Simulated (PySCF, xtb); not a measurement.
Si(H)2(Cl)(OH) (ClH3OSi), SMILES Cl[SiH2]O. One conformer was computed; it need not be the lowest.

Harmonic wavenumbers (cm⁻¹) from GFN2-xTB (xtb) at its own minimum, in rising order: 192, 258, 486, 519, 594, 727, 768, 785, 914, 2296, 2377, 3649.

What does r2SCAN-D4/def2-TZVP run with PySCF give at its own minimum? (The exact figures need the calculation; the answer reports its results.)

203, 291, 537, 616, 734, 834, 908, 928, 975, 2235, 2281, 3861. Paired by order, the mean absolute difference is 96 cm⁻¹ and the zero-point energies are 19.4 and 20.6 kcal/mol.
